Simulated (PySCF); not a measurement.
Gas-phase reaction: BOF + 2 FO = BF3 + 3 O

Energies from PySCF, thermal terms from the rigid-rotor harmonic-oscillator model, ideal gas at 1 bar. Table values come from the NASA 1993 polynomials. After a fit of one offset per element over all species, the range-separated, M06-2X, PBE0/def2-QZVP and CCSD(T)/def2-TZVPP enthalpies, where run, lie to one side of the table for BOF (+19 kJ/mol): a fault of the table's entry, another state or a shared error of the levels is possible; this was not checked at source. † marks an energy on the PBE0/def2-TZVP geometry and frequencies; other levels use their own. MP2 and CCSD(T) freeze the core. 6-31G* has spherical d functions here. Open shells (unrestricted): FO (multiplicity 2, electronic degeneracy 4), O (multiplicity 3, electronic degeneracy 9); the rest are closed-shell singlets. Spin-orbit splitting is ignored; it lowers the true energy and changes the entropy of FO, O. MP2 isn't extrapolated to the basis-set limit; its ΔH°(298 K) is -121.2 kJ in def2-SVP and -66.6 kJ in def2-TZVPP. CCSD(T) isn't extrapolated to the basis-set limit; its ΔH°(298 K) is -123.6 kJ in def2-SVP and -78.6 kJ in def2-TZVPP. The harmonic model lacks anharmonicity and excited electronic states, which grow with temperature; levels with a mode under 35 cm⁻¹ are left out. The table's entry may be an old estimate for BOF, FO (not checked at source).

```csv
level,"ΔH°(298 K), kJ",minus table,"ΔG°(800 K), kJ"
table,-3.7,-,-70.7
BLYP/def2-TZVP†,113.5,117.2,44.8
CCSD(T)/def2-TZVPP†,-78.6,-74.9,-147.4
HF/6-31G*,-598.8,-595.1,-667.0
HF/def2-TZVP†,-577.0,-573.3,-645.7
M06-2X/def2-TZVP†,-49.4,-45.7,-118.2
MP2/def2-TZVPP†,-66.6,-62.9,-135.4
PBE0/def2-SVP†,-19.9,-16.2,-88.6
ωB97X-V/def2-TZVP†,3.6,7.3,-65.2
```
